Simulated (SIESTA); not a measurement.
Band structure of Lu₃In (Pm-3m, 4 atoms in the cell).

```yaml
crystal:
  lattice:
    - [4.71722, 0.00000, 0.00000]
    - [0.00000, 4.71722, 0.00000]
    - [0.00000, 0.00000, 4.71722]
  atoms:
    - { symbol: Lu, position: [0.00000, 0.50000, 0.50000] }
    - { symbol: Lu, position: [0.50000, 0.00000, 0.50000] }
    - { symbol: Lu, position: [0.50000, 0.50000, 0.00000] }
    - { symbol: In, position: [0.00000, 0.00000, 0.00000] }
```

Method of the run: GGA PBEsol, numerical atomic orbitals DZP, PseudoDojo PBEsol standard norm-conserving potentials (rewritten from UPF to PSML) in SIESTA.

Settings: XC.functional = GGA; XC.authors = PBEsol; potentials = PseudoDojo PBEsol standard; PAO.BasisSize = DZP; PAO.EnergyShift = 0.005 Ry; MeshCutoff = 400 Ry; kgrid.MonkhorstPack = 7 7 7; OccupationFunction = FD; ElectronicTemperature = 0.1 eV; MaxSCFIterations = 150; SCF.Mixer.Method = Broyden; SCF.Mixer.Weight = 0.2; SCF.Mixer.History = 8; SCF.DM.Tolerance = 1.0E-04.

The starting cell comes from a database of computed structures (which also holds hypothetical and non-ambient phases and stackings), without a prior relaxation at this level. Spin-orbit coupling is off. Values carry the incompleteness of an atom-centred basis.

Levels in eV from the Fermi level, bands 41 to 46:
```json
[
 {"point": "Γ", "41": "-1.12", "42": "-1.12", "43": "-0.33", "44": "-0.33", "45": "-0.33", "46": "0.55"},
 {"point": "X", "41": "-1.51", "42": "-0.91", "43": "-0.91", "44": "0.14", "45": "0.54", "46": "1.24"},
 {"point": "M", "41": "-3.30", "42": "-1.93", "43": "-1.10", "44": "0.31", "45": "0.47", "46": "0.47"},
 {"point": "R", "41": "-2.16", "42": "-2.16", "43": "-1.08", "44": "-1.08", "45": "-1.08", "46": "0.52"}
]
```

Bands cross the Fermi level along this path, so the cell is metallic at this level.

Higher empty bands are left out: an atom-centred basis made for the valence describes them poorly.
